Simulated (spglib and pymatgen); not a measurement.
## Er$_{2}$BPd$_{6}$ in P4/mmm

Space group P4/mmm (No. 123); a = 4.252 Å, b = 4.252 Å, c = 7.981 Å, α = 90.00°, β = 90.00°, γ = 90.00°

```csv
atom,site,symmetry,x,y,z
Er,2g,4mm,0.0000,0.0000,0.2598
B,1c,4/mmm,0.5000,0.5000,0.0000
Pd,2h,4mm,0.5000,0.5000,0.2615
Pd,2f,mmm.,0.0000,0.5000,0.0000
Pd,2e,mmm.,0.0000,0.5000,0.5000
```

Q: What layers does a cut along (100) meet, and what is the surface unit cell?

A: Surface mesh 4.252 Å × 7.981 Å, angle 90.0°, area 33.94 Å². The stacking repeats (up to a lateral shift) every 4.252 Å. Layers (atoms within 0.1 Å grouped), per mesh:

```json
[
 {"layer": "1", "height (Å)": "0.00", "atoms": "Er2 Pd2", "gap to next (Å)": "2.13"},
 {"layer": "2", "height (Å)": "2.13", "atoms": "B Pd4", "gap to next (Å)": "2.13"}
]
```

Coordinates from mp-1225046 of the Materials Project (computed, not measured). (spglib and pymatgen; tolerance 0.01 Å.)
